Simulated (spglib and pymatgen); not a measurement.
Space group P4₂/nmc, origin choice 1 (No. 137); a = b = 5.3757 Å, c = 7.4191 Å, α = β = γ = 90.00°

```json
[
 {"atom": "Er", "site": "2a", "symmetry": "-4m2", "x": "0.0000", "y": "0.0000", "z": "0.0000"},
 {"atom": "B", "site": "8g", "symmetry": ".m.", "x": "0.3271", "y": "0.0000", "z": "0.3464"},
 {"atom": "Ir", "site": "8g", "symmetry": ".m.", "x": "0.0000", "y": "0.2488", "z": "0.3553"}
]
```

The cell is strained by -3 % along [110]; perpendicular directions and fractional coordinates are kept.

Question: Give the symmetry of the changed crystal and its independent sites.

Answer: Orthorhombic, point group mmm (order 8, from 16), Pearson symbol oS36. Sites in one of the equivalent settings:

Space group Ccce, origin choice 1 (No. 68); a = 7.3742 Å, b = 7.6023 Å, c = 7.4191 Å, α = β = γ = 90.00°

| atom | site | symmetry | x | y | z |
|---|---|---|---|---|---|
| Er | 4a | 222 | 0.0000 | 0.0000 | 0.0000 |
| B | 16i | 1 | 0.1635 | 0.1635 | 0.6536 |
| Ir | 16i | 1 | 0.1244 | 0.1244 | 0.3553 |

Coordinates from mp-1189046 of the Materials Project (computed, not measured). By spglib and pymatgen, symprec 0.01 Å.
